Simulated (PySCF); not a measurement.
Gas-phase reaction: 2 C4H8 (cis-2-butene) → C4H10 (n-butane) + C4H6 (butadiene)

Computed with PySCF (xtb for GFN2) and rigid-rotor harmonic-oscillator thermochemistry at 1 bar. 'Table' is the NASA 1993 thermochemical table (part measured, part estimated). S°(298 K) at PBE0/def2-TZVP differs from the NASA 1993 table for C4H8 (cis-2-butene) (-6 J/mol/K), C4H10 (n-butane) (-9 J/mol/K); whether the harmonic model or the table's entry is off was not settled. † marks an energy on the PBE0/def2-TZVP geometry and frequencies; other levels use their own. All species are closed-shell singlets. The harmonic model lacks anharmonicity and excited electronic states, which grow with temperature; levels with a mode under 35 cm⁻¹ are left out. Internal rotation in C4H8 (cis-2-butene), C4H10 (n-butane), C4H6 (butadiene) is treated as a harmonic vibration of one conformer, which makes the entropy rough. The table's entry may be an old estimate for C4H8 (cis-2-butene) (not checked at source).

```tsv
level	ΔH°(298 K), kJ	minus table	ΔG°(1600 K), kJ
table	-1.0	-	-6.0
BLYP/def2-TZVP†	-2.1	-1.1	22.9
GFN2-xTB	6.8	7.8	54.0
M06-2X/def2-TZVP†	0.2	1.2	25.2
PBE/def2-SVP	4.2	5.2	28.3
PBE/def2-TZVP†	2.1	3.1	27.1
PBE0/def2-SVP†	4.2	5.2	29.2
PBE0/def2-TZVP	2.0	3.0	27.0
r2SCAN/def2-TZVP†	-2.0	-1.0	23.0
ωB97M-V/def2-TZVP†	0.8	1.8	25.8
```
